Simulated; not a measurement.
Input (PBE0/def2-TZVPD):

Input for the program:
```yaml
crystal:
  periodic: [false, false, false]
  atoms:
    - {symbol: B, position_ang: [-0.00000000, -0.00000000, -0.83561304]}
    - {symbol: N, position_ang: [0.00000000, 0.00000000, 0.39812868]}
    - {symbol: H, position_ang: [0.00000000, 0.00000000, 1.39116444]}
basis:
  gaussian:
    orbitals: def2-TZVPD
hamiltonian:
  xc: {name: PBE0}
total_charge: 1
magnetization: {spin_polarized: true, initial_magnetization: 2}
```

Output:

```
Functional definition: PBE0
integrals: 0.01 GiB planned
395 factors; their error is unknown
mean field: 0.19 GiB planned
mean field evaluation 1: about -2157.2558 eV, gradient 5.0e1 eV
mean field evaluation 2: about -2145.4309 eV, gradient 6.6e1 eV
mean field evaluation 4: about -2166.6507 eV, gradient 1.8e0 eV
mean field evaluation 8: about -2166.6646 eV, gradient 2.7e-2 eV
mean field evaluation 16: about -2166.6663 eV, gradient 8.4e-5 eV
mean field -2166.66629977 eV, -79.6235178975 hartree, gradient 8.4e-5 eV, S^2 2.004286; 0 other end points of the search recorded, 0 dependent functions left out
reference -2166.66632472 eV, -79.6235188141 hartree; 7, 5 occupied and 76, 78 virtual orbitals, 395 factors
Total energy: -2166.66632472 eV, -79.6235188141 hartree
```

This state (charge 1, triplet) is run at the relaxed geometry of the species with charge 0 and multiplicity 2.
